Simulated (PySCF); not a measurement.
Gas-phase reaction: F2 → 2 F

Method: PySCF energies plus ideal-gas RRHO corrections (1 bar). Table values come from the NASA 1993 polynomials. † marks an energy on the PBE0/def2-TZVP geometry and frequencies. MP2 freezes the core. Open shells (unrestricted): F (multiplicity 2); the rest are closed-shell singlets. Spin-orbit splitting is ignored; it lowers the true energy and changes the entropy of F. MP2 isn't extrapolated to the basis-set limit.

LDA/def2-TZVP† gives ΔH°(298 K) = 323.6 kJ.

Task: What does MP2/def2-TZVPP† give, and where does the table lie?

Result: MP2/def2-TZVPP†: 163.6 kJ. Table: 158.8 kJ.
